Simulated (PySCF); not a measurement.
Gas-phase reaction: W₂O₆ + N₂ + 4 Cl₂ ⇌ 2 WOCl₄ + 2 NO₂

Method: PySCF energies plus ideal-gas RRHO corrections (1 bar). † marks an energy on the PBE0/def2-TZVP geometry and frequencies. CCSD(T) freezes the core. Open shells (unrestricted): NO₂ (multiplicity 2); the rest are closed-shell singlets. W: scalar-relativistic def2 core potential, no spin-orbit coupling. W₂O₆: computed as isolated molecules; such fragments, hydroxides, amides, oligomers or adducts are transient or little studied in the gas. CCSD(T) isn't extrapolated to the basis-set limit. The harmonic model lacks anharmonicity and excited electronic states, which grow with temperature; levels with a mode under 35 cm⁻¹ are left out. Soft modes under 120 cm⁻¹ make the harmonic entropy rough for W₂O₆, WOCl₄. Warning, large T1 diagnostic: W₂O₆, WOCl₄ (CCSD(T)/def2-SVP†).

ΔH° and ΔS° at 298 K: CCSD(T)/def2-SVP† -90 kJ, -222 J/K; M06-2X/def2-TZVP† 18 kJ, -222 J/K; PBE/def2-TZVP† -152 kJ, -222 J/K; r2SCAN/def2-TZVP† -180 kJ, -222 J/K; ωB97X-V/def2-TZVP† -45 kJ, -222 J/K.

With the heat capacities included, give log10 K (1 bar) at 600, 800, 1000, 1400, 1600 K from CCSD(T)/def2-SVP†, M06-2X/def2-TZVP†, PBE/def2-TZVP†, r2SCAN/def2-TZVP†, ωB97X-V/def2-TZVP†.


```json
[
 {"T (K)": "600", "CCSD(T)/def2-SVP†": "-3.7", "M06-2X/def2-TZVP†": "-13.2", "PBE/def2-TZVP†": "1.7", "r2SCAN/def2-TZVP†": "4.1", "ωB97X-V/def2-TZVP†": "-7.6"},
 {"T (K)": "800", "CCSD(T)/def2-SVP†": "-5.6", "M06-2X/def2-TZVP†": "-12.7", "PBE/def2-TZVP†": "-1.6", "r2SCAN/def2-TZVP†": "0.3", "ωB97X-V/def2-TZVP†": "-8.6"},
 {"T (K)": "1000", "CCSD(T)/def2-SVP†": "-6.7", "M06-2X/def2-TZVP†": "-12.4", "PBE/def2-TZVP†": "-3.5", "r2SCAN/def2-TZVP†": "-2.0", "ωB97X-V/def2-TZVP†": "-9.1"},
 {"T (K)": "1400", "CCSD(T)/def2-SVP†": "-8.0", "M06-2X/def2-TZVP†": "-12.0", "PBE/def2-TZVP†": "-5.7", "r2SCAN/def2-TZVP†": "-4.6", "ωB97X-V/def2-TZVP†": "-9.7"},
 {"T (K)": "1600", "CCSD(T)/def2-SVP†": "-8.3", "M06-2X/def2-TZVP†": "-11.9", "PBE/def2-TZVP†": "-6.3", "r2SCAN/def2-TZVP†": "-5.4", "ωB97X-V/def2-TZVP†": "-9.8"}
]
```
